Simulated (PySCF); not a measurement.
Gas-phase reaction: 3 SiF4 + 2 Si2H6 = 2 SiHF + 5 SiH2F2

Method: PySCF energies plus ideal-gas RRHO corrections (1 bar). † marks an energy on the PBE0/def2-TZVP geometry and frequencies; other levels use their own. MP2 and CCSD(T) freeze the core. All species are closed-shell singlets. SiHF: computed as isolated molecules; such fragments, hydroxides, amides, oligomers or adducts are transient or little studied in the gas. MP2 isn't extrapolated to the basis-set limit. CCSD(T) isn't extrapolated to the basis-set limit.

```json
[
 {"level": "CCSD(T)/def2-TZVPP†", "ΔH°(298 K), kJ": "502"},
 {"level": "M06-2X/def2-TZVP†", "ΔH°(298 K), kJ": "[?]"},
 {"level": "MP2/def2-TZVPP†", "ΔH°(298 K), kJ": "[?]"},
 {"level": "PBE/def2-SVP", "ΔH°(298 K), kJ": "503"},
 {"level": "PBE/def2-TZVP†", "ΔH°(298 K), kJ": "[?]"},
 {"level": "PBE0/def2-QZVP†", "ΔH°(298 K), kJ": "526"}
]
```

**Question.** What belongs in the gaps?

**Answer.** 
- M06-2X/def2-TZVP†, ΔH°(298 K), kJ: 497
- MP2/def2-TZVPP†, ΔH°(298 K), kJ: 511
- PBE/def2-TZVP†, ΔH°(298 K), kJ: 493
